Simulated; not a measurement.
Space group Pm-3m (No. 221); a = b = c = 3.958 Å, α = β = γ = 90.00°

| atom | site | symmetry | x | y | z |
|---|---|---|---|---|---|
| Li | 1a | m-3m | 0.0000 | 0.0000 | 0.0000 |
| Ta | 1b | m-3m | 0.5000 | 0.5000 | 0.5000 |
| O | 3c | 4/mm.m | 0.0000 | 0.5000 | 0.5000 |

The cell is strained by -2 % along [001]; perpendicular directions and fractional coordinates are kept.

Q: Which space group has the crystal after this change?

A: Tetragonal, point group 4/mmm (order 16, from 48), Pearson symbol tP5. (No energy is implied.) Sites in one of the equivalent settings:

Space group P4/mmm (No. 123); a = b = 3.958 Å, c = 3.879 Å, α = β = γ = 90.00°

| atom | site | symmetry | x | y | z |
|---|---|---|---|---|---|
| Li | 1a | 4/mmm | 0.0000 | 0.0000 | 0.0000 |
| Ta | 1d | 4/mmm | 0.5000 | 0.5000 | 0.5000 |
| O | 2e | mmm. | 0.0000 | 0.5000 | 0.5000 |
| O | 1c | 4/mmm | 0.5000 | 0.5000 | 0.0000 |

Relaxed structure: PBE, not spin-polarised, no dispersion term. This is a model phase: the elements were set into a structure type, and it need not exist. By spglib and pymatgen, symprec 0.01 Å.
